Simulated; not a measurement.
Output of an unnamed-code run (abridged):

```
WARN dft: RAYON_NUM_THREADS=1 ignored (pool sized by the plan → 1); use --threads N
Pseudopotentials: kind: paw
Pseudopotential: W, paw, valence charge 28
Pseudopotential: Se, paw, valence charge 16
Crystal: 3 atoms, lattice volume = 63.686 Å³
Basis set: ecut = 760 eV, 3071 PW (Γ)
Bands: 36, of which v1, the nominal top of the filled ones, is band 30 counted from 1 (29 counted from 0)
Symmetry: 1 space group operations
Space group: P1 (ITA 1), of the structure as read, at distance tolerance 4.0e-5 Å
k-points: 112 of 216 (time reversal used)
PAW frozen core: W, regenerated for the run's functional, and the local potential with it
PAW frozen core: Se, regenerated for the run's functional, and the local potential with it
Initial density: superposition of atomic densities (chi_scale 0.1, normalization cell, long waves kept (reshape's long-wave potential 0.00 eV rms))
Initial wavefunctions: pseudopotential atomic-orbital guess
Eigensolver: davidson
Functional: x = slater, c = lda
SCF iter   1: F=—  HF=-28391.104032 eV  |F-HF|=—  |Δ(HF+E_count)|=         —  Δρ=3.65e-2  dr2=1.32e0  ethr=3.10e-3  ⟨swp⟩=5.6  Hψ=15423  notcnv=0
all-band conjugate gradients solve this SCF's bands
preconditioner: auto → LDOS
SCF iter   2: F=—  HF=-28390.866378 eV  |F-HF|=—  |Δ(HF+E_count)|=   2.38e-1  Δρ=1.10e-2  dr2=5.57e-2  ethr=2.20e-3  ⟨swp⟩=2.7  Hψ=6431  notcnv=0
SCF iter   3: F=—  HF=-28390.856773 eV  |F-HF|=—  |Δ(HF+E_count)|=   9.60e-3  Δρ=5.63e-3  dr2=3.09e-2  ethr=9.28e-5  ⟨swp⟩=2.4  Hψ=8108  notcnv=0
SCF iter   4: F=—  HF=-28390.848047 eV  |F-HF|=—  |Δ(HF+E_count)|=   8.73e-3  Δρ=1.82e-3  dr2=4.45e-3  ethr=5.15e-5  ⟨swp⟩=2.1  Hψ=6088  notcnv=0
SCF iter   5: F=—  HF=-28390.847346 eV  |F-HF|=—  |Δ(HF+E_count)|=   7.01e-4  Δρ=6.74e-4  dr2=5.23e-4  ethr=7.42e-6  ⟨swp⟩=1.5  Hψ=5656  notcnv=0
SCF iter   6: F=—  HF=-28390.847242 eV  |F-HF|=—  |Δ(HF+E_count)|=   1.05e-4  Δρ=2.19e-4  dr2=5.35e-5  ethr=8.72e-7  ⟨swp⟩=2.0  Hψ=5835  notcnv=0
SCF iter   7: F=—  HF=-28390.847334 eV  |F-HF|=—  |Δ(HF+E_count)|=   9.23e-5  Δρ=6.07e-5  dr2=2.05e-6  ethr=8.91e-8  ⟨swp⟩=2.5  Hψ=6033  notcnv=0
SCF iter   8: F=—  HF=-28390.847334 eV  |F-HF|=—  |Δ(HF+E_count)|=   3.19e-7  Δρ=1.21e-5  dr2=1.02e-7  ethr=1.67e-10  ⟨swp⟩=5.3  Hψ=21089  notcnv=0
SCF iter   9: F=-28390.847334 eV  HF=-28390.847334 eV  |F-HF|=1.60e-9  |Δ(HF+E_count)|=   1.23e-8  Δρ=2.29e-6  dr2=3.34e-9  ethr=1.67e-10  ⟨swp⟩=5.0  Hψ=13842  notcnv=0
SCF 1 converged in 9 iterations: F = -28390.847334 eV  dr2 = 3.34e-9
SCF converged after 9 iterations
Free energy (F): -28390.847334 eV
Harris-Foulkes:  -28390.847334 eV  (|F-HF|=1.60e-9)
Internal energy: -28390.595182 eV  (E = F + TS)
E sigma→0 (E₀):  -28390.721258 eV
Entropy (-TS):   -0.252151 eV (-84.050 meV/atom)
Fermi energy:    13.912370 eV
--- Per-component energies (eV) ---
  E_band       = -1004.145203
  E_kinetic    = 1120.001993
  E_local      = -15541.423611  (includes V_loc(G=0)·N_el)
  E_nonlocal   = 410.045042
  E_hartree    = 5471.774969
  E_xc         = -586.484006
  E_vxc        = -534.777154  (∫ρ·V_xc dr)
  E_paw        = -10261.613278  (= ΣΔE_a)
  E_vpaw       = 2598.462174  (= ΣTr[D̂ρ^β])
  E_aug_tail   = -0.000193  (compensation charges beyond the density's cutoff)
  E_ewald      = -9010.117880
  E_core_change = 7.221783  (= ΣΔE_core)
  E_smearing   = -0.252151  (= −TS)
  E_closure    = -0.000000  (closes the sum)
  Σ components = -28390.847334   (vs F -28390.847334, Δ=0.00e0)
--- Forces (eV/Å), atoms counted from 1 ---
  atom   1  W     -0.05572495    -0.08798489     0.02098296
  atom   2  Se    -0.20950816     0.30839088    -0.20033879
  atom   3  Se     0.26523331    -0.22040614     0.17935575
  max |Σ_I F_I| component: 1.96e-7 eV/Å
--- Stress (GPa, compression-positive) ---
      -12.685214      -0.361435       0.637879
       -0.361435     -12.640927      -0.612273
        0.637879      -0.612273     -12.718059
  P = ⅓ Tr σ = -12.6814 GPa (-126.814 kbar)
  The stress holds the Pulay correction. Without it, at fixed plane waves, as pw.x and ABINIT print it: P = -12.6857 GPa
--- Band table (eV; the first three rows and the last of 112) ---
  k-point 0: bands = ["-60.3321", "-34.2789", "-34.2785", "-34.2782", "-34.2778", "-34.2708", "-34.2694", "-34.2693", "-34.2653", "-34.2640", "-34.2638", "-24.4787", "-24.4778", "-24.4721", "-14.7006", "-14.6780", "-14.6663", "-14.6645", "-14.6487", [...]
  k-point 1: bands = ["-60.3321", "-34.2786", "-34.2782", "-34.2780", "-34.2775", "-34.2706", "-34.2694", "-34.2690", "-34.2656", "-34.2645", "-34.2644", "-24.4811", "-24.4784", "-24.4727", "-14.7005", "-14.6780", "-14.6663", "-14.6646", "-14.6486", [...]
  k-point 2: bands = ["-60.3320", "-34.2781", "-34.2777", "-34.2774", "-34.2770", "-34.2699", "-34.2690", "-34.2682", "-34.2664", "-34.2659", "-34.2656", "-24.4866", "-24.4793", "-24.4739", "-14.7002", "-14.6781", "-14.6664", "-14.6646", "-14.6486", [...]
  k-point 111: bands = ["-60.3320", "-34.2778", "-34.2777", "-34.2770", "-34.2766", "-34.2689", "-34.2681", "-34.2678", "-34.2677", "-34.2672", "-34.2662", "-24.4886", "-24.4804", "-24.4748", "-14.7000", "-14.6782", "-14.6663", "-14.6648", [...]
```

The structure:

```
CELL_PARAMETERS angstrom
      0.00000     3.16961     3.16961
      3.16961     0.00000     3.16961
      3.16961     3.16961     0.00000
ATOMIC_POSITIONS crystal
  W  0.99997 0.99825 0.00947
  Se 0.24330 0.26636 0.23996
  Se 0.75674 0.73539 0.75057
```

Task: Reconstruct the input of this run.

Result: Other spellings and defaults could give the same log, and not every line can be read from it. The input that was run (DFT, LDA (PW92), plane waves, harder PAW files (source: dft) made with PBE):

Input for the unnamed code:
```yaml
# WSe2
crystal:
  lattice:
    - [0.000000, 3.169609, 3.169609]
    - [3.169609, 0.000000, 3.169609]
    - [3.169609, 3.169609, 0.000000]
  atoms:
    - { symbol: W, position: [-0.000033, -0.001745, 0.009472] }
    - { symbol: Se, position: [0.243298, 0.266358, 0.239959] }
    - { symbol: Se, position: [0.756735, 0.735387, 0.750569] }
basis:
  ecutwfc: 760.0 eV
kpoints:
  mp_grid: { grid: [6, 6, 6] }
hamiltonian:
  xc: lda
  pseudopotentials: { kind: paw, source: dft }
scf:
  occupations: { method: fermi_dirac, width: 0.136 eV }
output:
  forces: true
  eigenvalues: true
  stress: true
```

The starting cell was generated: these elements placed on a structure prototype, without a prior relaxation; it need not be a known phase or ordering of this composition. Its atoms were displaced at random. Spin-orbit coupling is off. Spin polarisation is off. With a pressure of about -13 GPa the cell is away from its equilibrium volume at this level. The unnamed code's pressure includes its estimate of the finite-basis (Pulay) stress.

The unnamed code is an electronic-structure program.
